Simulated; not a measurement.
PBE against PBE0 for Al(Me)2(NH3), multiplicity 2. Each level is taken at its own relaxed geometries (where no basis is named, def2-TZVP; DFT functionals carry a dispersion term only where D3 is named).

The structure compared is the lowest at PBE0 among those that both levels reach and that pass the checks made (modes over 15 cm⁻¹, clear bonding, no singlet with degenerate open orbitals and, where defined, T1 under 0.022 for singlets or 0.03 for open shells and <S²> within 0.1 of the pure value). Its geometry at PBE0:

```xyz
13

Al     0.5134     0.1227     0.6851
C      1.3367     1.0211    -0.8845
H      2.2523     0.5323    -1.2331
H      1.6090     2.0533    -0.6413
H      0.6419     1.0715    -1.7338
C     -1.3302     0.6785     1.1756
H     -1.9859     0.7310     0.2959
H     -1.3272     1.6776     1.6236
H     -1.8047     0.0130     1.9041
N      0.0793    -1.7317    -0.1855
H      0.9270    -2.1866    -0.5082
H     -0.5452    -1.6327    -0.9829
H     -0.3664    -2.3499     0.4846
```
Charge 0, spin multiplicity 2.

| quantity | PBE | PBE0 | PBE − PBE0 |
|---|---|---|---|
| mean C–Al bond (Å) | 1.999 | 1.987 | +0.012 |
| mean C–H bond (Å) | 1.103 | 1.096 | +0.007 |
| mean N–Al bond (Å) | 2.117 | 2.094 | +0.023 |
| mean N–H bond (Å) | 1.025 | 1.016 | +0.010 |
| highest mode (cm⁻¹) | 3484 | 3606 | -122 |
| harmonic zero-point energy (kcal/mol) | 66.22 | 68.33 | -2.11 |

The ab initio and DFT runs are unrestricted. Only some starts were tried; other isomers or loose complexes may lie lower. Modes are matched by rank, not by symmetry. 

PBE0 is itself an approximate functional, so these are differences between two approximations. Differences are taken before rounding.
Like structures have the same bonds, angles within 12° and torsions within 30°; open shells and d-metal species must also agree within 0.045 Å and 12 % in the top mode, and such a diatomic may not be both longer by over 0.015 Å and stiffer by over 3 % at one level, to screen out the grossest mismatches of electronic state.
Bonds are judged by distance (1.2 times the sum of covalent radii, 1.32 for bridging hydrogen, 1.5 where pieces are held stiffly; atoms across a flat four-ring of two O, N, S or halogen bridges, and doubly bridged s-block atoms, are not joined).
